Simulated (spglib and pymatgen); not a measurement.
HoSbIr structure problem

```cif
data_Ho4Ir4Sb4
_chemical_formula_sum 'Ho4 Sb4 Ir4'
_space_group_name_H-M_alt 'Pnma'
_space_group_IT_number 62
_space_group_name_Hall '-P 2ac 2n'
_cell_length_a 7.13511
_cell_length_b 4.50436
_cell_length_c 7.82620
_cell_angle_alpha 90.000
_cell_angle_beta 90.000
_cell_angle_gamma 90.000
loop_
_space_group_symop_operation_xyz
  'x, y, z'
  '-x, -y, -z'
  '-x+1/2, -y, z+1/2'
  'x+1/2, y, -z+1/2'
  'x+1/2, -y+1/2, -z+1/2'
  '-x+1/2, y+1/2, z+1/2'
  '-x, y+1/2, -z'
  'x, -y+1/2, z'
loop_
_atom_site_label
_atom_site_type_symbol
_atom_site_symmetry_multiplicity
_atom_site_Wyckoff_symbol
_atom_site_fract_x
_atom_site_fract_y
_atom_site_fract_z
_atom_site_occupancy
Ho1 Ho 4 c 0.01241 0.25000 0.30640 1
Sb1 Sb 4 c 0.17864 0.25000 0.91143 1
Ir1 Ir 4 c 0.20830 0.75000 0.08686 1
```

Problem. Compute the powder pattern for neutron radiation (λ = 1.5401 Å).

Solution. Simulated powder pattern, neutron, λ = 1.5401 Å (kinematic, ideal powder, no thermal factors, coherent scattering alone; the 30 strongest lines at most, above 1 %, up to 2θ = 90°):

| 2θ (°) | I/Imax (%) | hkl |
|---|---|---|
| 25.99 | 19 | (111) |
| 32.78 | 52 | (112) |
| 33.97 | 35 | (202) |
| 34.00 | 100 | (211) |
| 36.64 | 9.5 | (103) |
| 39.56 | 37 | (301)+(212) |
| 39.89 | 76 | (013) |
| 39.99 | 55 | (020) |
| 47.62 | 21 | (213) |
| 49.12 | 11 | (312) |
| 53.34 | 8.5 | (204) |
| 53.45 | 32 | (222) |
| 55.35 | 9.4 | (123) |
| 57.51 | 39 | (321) |
| 60.49 | 15 | (105) |
| 65.03 | 56 | (314) |
| 66.76 | 9.9 | (413) |
| 66.83 | 11 | (420) |
| 67.53 | 10.0 | (323) |
| 68.09 | 15 | (132) |
| 68.70 | 12 | (224) |
| 68.81 | 31 | (231) |
| 72.56 | 30 | (033) |
| 73.64 | 46 | (512) |
| 75.00 | 22 | (125) |
| 77.89 | 19 | (206) |
| 78.08 | 10 | (233) |
| 80.53 | 13 | (521) |
| 86.29 | 18 | (040) |
| 88.00 | 9.0 | (316) |

The structure is the DFT-relaxed one (GGA, GGA+U or r2SCAN) of Materials Project entry mp-1212101. (spglib and pymatgen; tolerance 0.01 Å.)
